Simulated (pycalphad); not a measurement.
Effect of Mg content in Al-Cu-Mg-Li

Source of the numbers: pycalphad with the COST 507 light-alloy database (1999); pressure 1 atm. These are 1990s assessments: newer ones move some temperatures and phases. Not assessed as a whole: an extrapolation from subsystems, which can miss ternary compounds. Phase fractions are per mole of atoms.

| alloy | liquidus (K) | first solid | solidus (K) | phases at 600 K |
|---|---|---|---|---|
| Al-2.79Cu-1.1Mg-1.93Li (at.%) | 912 | FCC_A1 | 794 | FCC_A1 0.92, ALCULI_TB 0.08, SPHASE under 0.01 |
| Al-2.79Cu-1.47Mg-1.93Li (at.%) | 910 | FCC_A1 | 789 | FCC_A1 0.91, ALCULI_TB 0.06, SPHASE 0.02, ALCULI_T1 under 0.01 |
| Al-2.79Cu-2.21Mg-1.93Li (at.%) | 907 | FCC_A1 | 778 | FCC_A1 0.91, SPHASE 0.05, ALCULI_TB 0.03, ALCULI_T1 0.01 |
| Al-2.79Cu-2.94Mg-1.93Li (at.%) | 904 | FCC_A1 | 770 | FCC_A1 0.90, SPHASE 0.08, ALCULI_T1 0.03 |
| Al-2.79Cu-4.41Mg-1.93Li (at.%) | 897 | FCC_A1 | 773 | FCC_A1 0.89, SPHASE 0.11 |
| Al-2.79Cu-5.88Mg-1.93Li (at.%) | 890 | FCC_A1 | 773 | FCC_A1 0.89, SPHASE 0.11 |

Database names, with the compositions (at.%) that they take in these runs: ALCULI_TB: Al 60 Cu 32 Li 8; SPHASE: Al 50 Cu 25 Mg 25; ALCULI_T1: Al 50 Cu 25 Li 25. FCC_A1 is fcc.
